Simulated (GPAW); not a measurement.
# Near-edge structure at the N K edge of rock-salt (TiN)₁₋ₓ(TaN)ₓ at x = 0.75

What does the N K edge look like in rock-salt (TiN)₁₋ₓ(TaN)ₓ at x = 0.75?

Method: X-ray absorption from dipole matrix elements to empty bands, plane-wave PAW LDA, without spin-orbit coupling, in GPAW 26.7.0.

## Step 1: The structure

The cell holds 16 atoms: 6 Ta, 8 N and 2 Ti. Cell: a = 6.102 Å, b = 6.102 Å, c = 6.102 Å, α = 60.0°, β = 60.0°, γ = 60.0°. 16-atom rock-salt cell, 6 of 8 Ti sites taken by Ta at random, lattice constants typed for the ends and interpolated (Vegard).

## Step 2: Relaxation

The cell was built by hand, so its atoms are relaxed first: near-edge features follow bond lengths closely.

relax.py

```python
import numpy as np
from ase import Atoms
from ase.parallel import parprint, paropen
from gpaw import GPAW, PW, FermiDirac, Mixer, MixerDif, setup_paths
from ase.optimize import BFGS

atoms = Atoms('TaNTaNTaNTaNTiNTiNTaNTaN',
    cell=[[0, 4.315, 4.315],
     [4.315, 0, 4.315],
     [4.315, 4.315, 0]],
    scaled_positions=[[0.998986, 0.993498, 0.997653],
     [0.75251, 0.249351, 0.249153],
     [0.998376, 0.99749, 0.499816],
     [0.750264, 0.25271, 0.755398],
     [0.999272, 0.499796, 0.004619],
     [0.750146, 0.746954, 0.250906],
     [0.998057, 0.503333, 0.501082],
     [0.754127, 0.746019, 0.75213],
     [0.504878, 0.000103, 0.999355],
     [0.253166, 0.252131, 0.250023],
     [0.498366, 0.999468, 0.499657],
     [0.249621, 0.253469, 0.747863],
     [0.499394, 0.498554, 0.995675],
     [0.251453, 0.751722, 0.251921],
     [0.500756, 0.499455, 0.500659],
     [0.252102, 0.743891, 0.748817]],
    pbc=True)
atoms.calc = GPAW(legacy_gpaw=True, mode=PW(500, force_complex_dtype=True), xc='LDA', setups={},
    kpts={'size': (5, 5, 5), 'gamma': True}, occupations=FermiDirac(0.08),
    charge=0, mixer=Mixer(0.1, 5, 50), maxiter=150,
    convergence={'density': 0.0001, 'eigenstates': 1e-6}, txt='relax.txt')
steps = []
opt = BFGS(atoms, logfile='-')
opt.attach(lambda: steps.append([atoms.get_potential_energy(), float(np.linalg.norm(atoms.get_forces(), axis=1).max())]))
done = opt.run(fmax=0.05, steps=30)
out = dict(done=bool(done), steps=steps, frac=atoms.get_scaled_positions().tolist())
import json
with paropen('out.json', 'w') as f:
    json.dump(out, f)
```

Started as:

```
$ OMP_NUM_THREADS=1 mpirun -n 4 gpaw python relax.py
```

Numbers of over 12 decimals in the logs are rounded to 6 here.

The log of the run:

```text
Input parameters:
  convergence: {density: 0.0001,
                eigenstates: 1e-06}
  kpts: {gamma: True,
         size: (5, 5, 5)}
  maxiter: 150
  mixer: {backend: pulay,
          beta: 0.1,
          method: separate,
          nmaxold: 5,
          weight: 50}
  mode: {ecut: 500.0,
         force_complex_dtype: True,
         name: pw}
  occupations: {fixmagmom: False,
                name: fermi-dirac,
[...]
Forces in eV/Ang:
[...]
14 Ta   -0.00962   -0.01318    0.00253
 15 N    -0.00572   -0.00483   -0.02487
Step     Time          Energy          fmax
BFGS:    0 01:23:00     -171.137298        0.944049
BFGS:    1 01:24:26     -171.220282        0.647154
BFGS:    2 01:26:00     -171.317212        0.219134
BFGS:    3 01:27:01     -171.322337        0.193090
[...]
BFGS:   17 01:43:30     -171.457332        0.053330
BFGS:   18 01:44:23     -171.457708        0.042488
[key lines of the parts left out:]
Converged after 6 iterations.
Dipole moment: (-0.652271, -1.432790, -0.046908) |e|*Ang
Free energy:   -171.457708
Fermi level: 14.73006
```

Elapsed: 24 min, on 4 MPI ranks of Arm Neoverse V2, shared host; peak memory 0.47 GiB; 1.6 h of CPU time.

In 18 steps the energy fell by 317 meV (energies extrapolated to zero smearing) and the largest force to 0.043 eV/Å. Atom 13 (Ta; the text counts from 1, the script from 0) is among those that moved most, by 0.11 Å.

## Step 3: The field without a hole

A plain self-consistent run shows whether there is a gap, which decides the set-up of the core-hole run.

scf.py

```python
import numpy as np
from ase import Atoms
from ase.parallel import parprint, paropen
from gpaw import GPAW, PW, FermiDirac, Mixer, MixerDif, setup_paths
from gpaw.test import gen
setup_paths.insert(0, '.')
gen('N', name='nch1s', xcname='LDA', corehole=(1, 0, 0), write_xml=True)
from gpaw.mpi import world
world.barrier()

atoms = Atoms('TaNTaNTaNTaNTiNTiNTaNTaN',
    cell=[[0, 4.315, 4.315],
     [4.315, 0, 4.315],
     [4.315, 4.315, 0]],
    scaled_positions=[[0.0122506, 0.9774151, 0.0048746],
     [0.751016, 0.2486287, 0.2343796],
     [0.9848196, 0.0149685, 0.5010308],
     [0.7501827, 0.2493931, 0.7666644],
     [0.0033035, 0.5014073, 0.0089866],
     [0.7331363, 0.7614767, 0.2530627],
     [0.0028804, 0.5016026, 0.4871544],
     [0.7520847, 0.7430271, 0.7526017],
     [0.5046158, 0.0018199, 0.987275],
     [0.2627354, 0.2317791, 0.2529749],
     [0.5035656, 0.002632, 0.5064577],
     [0.2446905, 0.2504854, 0.7528784],
     [0.4791499, 0.5108615, 0.0058724],
     [0.2550998, 0.754532, 0.2609559],
     [0.5166459, 0.4834589, 0.5001302],
     [0.2561377, 0.7537465, 0.7296182]],
    pbc=True)
atoms.calc = calc = GPAW(legacy_gpaw=True, mode=PW(500, force_complex_dtype=True), xc='LDA', setups={1: 'nch1s'},
    kpts={'size': (4, 4, 4), 'gamma': True}, occupations=FermiDirac(0.05),
    charge=0, mixer=Mixer(0.1, 5, 50), maxiter=150,
    convergence={'density': 0.0001, 'eigenstates': 1e-6}, txt='scf.txt')
energy = atoms.get_potential_energy() + calc.get_reference_energy()
ef = calc.get_fermi_level()
out = dict(energy=energy, fermi=ef, forces=atoms.get_forces().tolist())
parprint(f'all-electron energy {energy:.4f} eV, Fermi level {ef:.4f} eV')
ev = np.array([[calc.get_eigenvalues(k, s) for k in range(len(calc.get_ibz_k_points()))] for s in range(calc.get_number_of_spins())])
out['homo'], out['lumo'], out['counts'] = ev[ev < ef].max(), ev[ev > ef].min(), sorted(set((ev < ef).sum((0, 2)).tolist()))
out['filled'] = (ev[:, 0] < ef).sum(1).tolist()
import json
with paropen('out.json', 'w') as f:
    json.dump(out, f)
```

Started as:

```
$ OMP_NUM_THREADS=1 mpirun -n 4 gpaw python scf.py
```

The log of the run:

```text
Input parameters:
  convergence: {density: 0.0001,
                eigenstates: 1e-06}
  kpts: {gamma: True,
         size: (4, 4, 4)}
  maxiter: 150
  mixer: {backend: pulay,
          beta: 0.1,
          method: separate,
          nmaxold: 5,
          weight: 50}
  mode: {ecut: 500.0,
         force_complex_dtype: True,
         name: pw}
  occupations: {fixmagmom: False,
                name: fermi-dirac,
                width: 0.05}
  setups: {1: nch1s}

Initialize ...

[... PAW data sets ...]

Reference energy: -2601648.811157  # eV

Spin-paired calculation

[... convergence settings ...]
Symmetries present (total): 1
  [... symmetry matrices ...]

64 k-points: 4 x 4 x 4 Monkhorst-Pack grid + [1/8,1/8,1/8]
36 k-points in the irreducible part of the Brillouin zone
       k-points in crystal coordinates                weights
   0:     0.00000000    0.00000000    0.00000000          1/64
   1:     0.00000000    0.00000000    0.25000000          2/64
   2:     0.00000000    0.00000000    0.50000000          1/64
   3:     0.00000000    0.25000000   -0.25000000          2/64
   4:     0.00000000    0.25000000    0.00000000          2/64
   5:     0.00000000    0.25000000    0.25000000          2/64
   6:     0.00000000    0.25000000    0.50000000          2/64
   7:     0.00000000    0.50000000    0.00000000          1/64
   8:     0.00000000    0.50000000    0.25000000          2/64
   9:     0.00000000    0.50000000    0.50000000          1/64
          ...
  35:     0.50000000    0.50000000    0.50000000          1/64

Wave functions: Plane wave expansion
  Cutoff energy: 500.000 eV
  Number of coefficients (min, max): 4015, 4128
  Pulay-stress correction: 0.000000 eV/Ang^3 (de/decut=0.000000)
  Using FFTW library
  Wavefunction extrapolation:
    Improved wavefunction reuse through dual PAW basis

Occupation numbers: Fermi-Dirac:
  width: 0.0500  # eV

Eigensolver
   Davidson(niter=2)

Densities:
  Coarse grid: 32*32*32 grid
  Fine grid: 64*64*64 grid
  Total Charge: 0.000000

Density mixing:
  Method: separate
  Backend: pulay
  Linear mixing parameter: 0.1
  old densities: 5
  Width of damping distribution: 1.1
  Damping of long wavelength oscillations: 50

[... Hamiltonian set-up ...]
Number of atoms: 16
Number of atomic orbitals: 136
Number of bands in calculation: 90
Number of valence electrons: 142
Bands to converge: occupied

... initialized

Initializing position-dependent things.

Density initialized from atomic densities
Creating initial wave functions:
  90 bands from LCAO basis set

                      N
               N
           Ta    N
          N    Ta   N

         Ta   N Ti
          Ti TaN
        N     Ta
       Ta

Atomic positions and initial magnetic moments

Positions:
   0 Ta     4.238580    0.073895    4.270407    ( 0.0000,  0.0000,  0.0000)
   1 N      2.084181    4.251982    4.313467    ( 0.0000,  0.0000,  0.0000)
   2 Ta     2.226537    6.411444    4.314086    ( 0.0000,  0.0000,  0.0000)
   3 N      4.384288    6.545195    4.313170    ( 0.0000,  0.0000,  0.0000)
   4 Ta     2.202350    0.053032    2.177827    ( 0.0000,  0.0000,  0.0000)
   5 N      4.377738    4.255449    6.449255    ( 0.0000,  0.0000,  0.0000)
   6 Ta     4.266486    2.114500    2.176844    ( 0.0000,  0.0000,  0.0000)
[...]
13 N      4.381830    2.226780    4.356561    ( 0.0000,  0.0000,  0.0000)
  14 Ta     4.244187    4.387389    4.315452    ( 0.0000,  0.0000,  0.0000)
  15 N      6.400719    4.253537    4.357650    ( 0.0000,  0.0000,  0.0000)

Unit cell:
           periodic     x           y           z      points  spacing
  1. axis:    yes    0.000000    4.315000    4.315000    32     0.1557
  2. axis:    yes    4.315000    0.000000    4.315000    32     0.1557
  3. axis:    yes    4.315000    4.315000    0.000000    32     0.1557

  Lengths:   6.102332   6.102332   6.102332
  Angles:   60.000000  60.000000  60.000000

Effective grid spacing dv^(1/3) = 0.1699

iter:   1  -183.834363
iter:   2  -176.937821   -0.53  -1.01
iter:   3  -170.848796   +0.05  -1.13
iter:   4  -171.203267   -0.79  -1.57
iter:   5  -173.351774   -0.71  -1.60
iter:   6  -171.319681   -1.16  -1.41
iter:   7  -171.207320   -1.09  -1.92
iter:   8  -171.241403   -2.52  -2.54
iter:   9  -171.203999c  -2.17  -2.28
iter:  10  -171.208074c  -2.67  -2.86
iter:  11  -171.203886c  -3.73  -2.92
iter:  12  -171.203413c  -4.11  -3.21
iter:  13  -171.203463c  -4.84  -3.33
iter:  14  -171.203489c  -4.99  -3.47
iter:  15  -171.203415c  -5.43  -3.76
iter:  16  -171.203413c  -5.94  -3.92
iter:  17  -171.203401c  -6.44c -4.14c

Converged after 17 iterations.

Dipole moment: (-0.650177, -1.427840, -0.046039) |e|*Ang

Energy contributions relative to reference atoms: (reference = -2601648.811157)

Kinetic:       +145.040305
Potential:     -138.720351
External:        +0.000000
XC:            -175.366238
Entropy (-ST):   -0.076766
Local:           -2.118734
SIC:             +0.000000
--------------------------
Free energy:   -171.241784
Extrapolated:  -171.203401

Showing only first 2 kpts
 Kpt  Band  Eigenvalues  Occupancy
  0    69     13.31452    2.00000
  0    70     15.17418    0.00277
  0    71     15.28826    0.00028
  0    72     16.42189    0.00000

  1    69     13.79347    2.00000
  1    70     15.06657    0.02360
  1    71     15.29685    0.00024
  1    72     15.40075    0.00003

Fermi level: 14.84517

No gap
No difference between direct/indirect transitions

Forces in eV/Ang:
  0 Ta    0.13507   -0.11558   -0.04113
  1 N     0.03080    0.03087   -0.05012
  2 Ta   -0.16131    0.11855    0.14650
  3 N    -0.01090   -0.01856   -0.05224
  4 Ta   -0.05895   -0.08368   -0.01473
  5 N    -0.01911    0.01603   -0.00413
  6 Ta    0.06949    0.07511   -0.01901
[...]
13 N    -0.01262   -0.00855    0.00822
 14 Ta    0.12857   -0.14469    0.14284
 15 N     0.03178    0.03280   -0.00329
Scalar-relativistic atomic LDA calculation for N (Nitrogen, Z=7)
Core hole in 1s state (1s occupation: 2.0)
300 radial gridpoints.
|------------------------------------------------|
|------------------------------------------------|
[... the atom generator's iteration count ...]

Energy contributions:
-------------------------
Kinetic:      +53.816217
XC:            -6.142385
Potential:   -101.727472
-------------------------
Total:        -54.053639

state      eigenvalue         ekin         rmax
-----------------------------------------------
1s^2.0 :   -14.019608    21.782698        0.149
2s^2.0 :    -0.676924     2.368146        1.016
2p^3.0 :    -0.265967     1.838177        0.965
-----------------------------------------------
(units: Bohr and Hartree)

Generating PAW setup
Kinetic energy of the core from tauc = 43.592016
Cutoffs:
rc(s)=1.140
rc(p)=1.000
rc(d)=1.090
rc(vbar)=1.120
rc(comp)=1.090
rc(nct)=1.140

Kinetic energy of the core states: 43.565395
Charge: 0.0
Core electrons: 2.0
Valence electrons: 5.0
Pseudo-core charge: 0.013034
Shape function alpha=8.417
Pseudo-electron charge 5.012684
state    eigenvalue         norm
--------------------------------
2s(2) :    -0.676924     1.071713
*s    :     0.323076
2p(3) :    -0.265967     0.952074
*p    :     0.734033
*d    :     0.000000
--------------------------------

Diagonalizing with gridspacing h=0.050

state   all-electron     PAW
-------------------------------
2s:      -0.676924    -0.677975
2p:      -0.265967    -0.268121
*d:                    0.048644
*f:                    0.076426
-------------------------------
all-electron energy -2601820.0146 eV, Fermi level 14.8452 eV
```

Wall time 1.8 min (4 MPI ranks); peak memory 0.41 GiB.

The mesh shows no gap, so the system is treated as a metal and the core electron is put at the Fermi level (neutral cell).

## Step 4: Cell without a hole, the energy reference

The photon energy needs a difference of total energies, so the cell and mesh of the coming hole run are first run without a hole.

scf.py: that of step 3 with these lines changed.

```diff
@@ -32,3 +32,3 @@
 atoms.calc = calc = GPAW(legacy_gpaw=True, mode=PW(500, force_complex_dtype=True), xc='LDA', setups={1: 'nch1s'},
-    kpts={'size': (4, 4, 4), 'gamma': True}, occupations=FermiDirac(0.05),
+    kpts={'size': (5, 5, 5), 'gamma': True}, occupations=FermiDirac(0.1),
     charge=0, mixer=Mixer(0.1, 5, 50), maxiter=150,
```

The log of the run:

```text
Input parameters:
  convergence: {density: 0.0001,
                eigenstates: 1e-06}
  kpts: {gamma: True,
         size: (5, 5, 5)}
  maxiter: 150
  mixer: {backend: pulay,
          beta: 0.1,
          method: separate,
          nmaxold: 5,
          weight: 50}
  mode: {ecut: 500.0,
         force_complex_dtype: True,
         name: pw}
  occupations: {fixmagmom: False,
                name: fermi-dirac,
[...]
2s(2) :    -0.676924     1.071713
*s    :     0.323076
2p(3) :    -0.265967     0.952074
*p    :     0.734033
*d    :     0.000000
--------------------------------

Diagonalizing with gridspacing h=0.050

state   all-electron     PAW
-------------------------------
2s:      -0.676924    -0.677975
2p:      -0.265967    -0.268121
*d:                    0.048644
*f:                    0.076426
-------------------------------
all-electron energy -2601820.2144 eV, Fermi level 14.7328 eV
[key lines of the parts left out:]
Converged after 17 iterations.
Dipole moment: (-0.652200, -1.432516, -0.046916) |e|*Ang
Free energy:   -171.487636
Fermi level: 14.73276
```

It took 2.9 min on 4 MPI ranks; peak memory 0.48 GiB; 12 min of CPU time.

Reference energy: -2601820.214 eV with the cores included.

(Continued in part 2 of 2.)

[Banner, clock and machine lines of the logs are left out without a mark of their own.]

[Logs are printed without paths, hosts, clocks, repeated set-up lines and the standing remarks that a program may print on its own settings, such as how far it seeks lower states.]

[Hosts, paths, dates, database ids (printed as entryN), source tags and the programs' standing remarks are cut or masked in the printed files.]

[Lists of maxima count a maximum above −3 eV only where it reaches 4 % of the highest in the window and stands out from its surroundings by 2 % of it (1.5 % where it reaches 55 %); shoulders and weaker maxima are passed over, and of the rest the first, up to two pre-edge ones and the few strongest are named.]
